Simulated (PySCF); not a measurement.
SMILES BCCCC (GFN2-xTB optimised geometry):

```
16

B      1.786    -1.408     0.000
C      1.071    -0.013     0.000
C     -0.459    -0.013     0.000
C     -1.040     1.400     0.000
C     -2.564     1.391    -0.010
H      2.955    -1.445    -0.007
H      1.176    -2.406     0.009
H      1.422     0.564    -0.863
H      1.422     0.562     0.865
H     -0.821    -0.548    -0.881
H     -0.821    -0.548     0.881
H     -0.676     1.940    -0.878
H     -0.688     1.936     0.886
H     -2.955     2.406    -0.001
H     -2.936     0.888    -0.901
H     -2.948     0.867     0.863
```

Method: PBE/def2-TZVP (PySCF).

**Question.** What are the frontier orbital energies and the dipole moment?

**Answer.** HOMO-2 -7.75 eV, HOMO-1 -7.54 eV, HOMO -7.12 eV, LUMO -2.32 eV, LUMO+1 0.35 eV; dipole moment 0.68 D.

Meta-Löwdin charges at PBE/def2-TZVP: B1 0.01, C2 -0.31, C3 -0.19, C4 -0.19, C5 -0.35, H6 0.01, H7 0.01, H8 0.13, H9 0.13, H10 0.10, H11 0.10, H12 0.10, H13 0.10, H14 0.12, H15 0.11, H16 0.11.
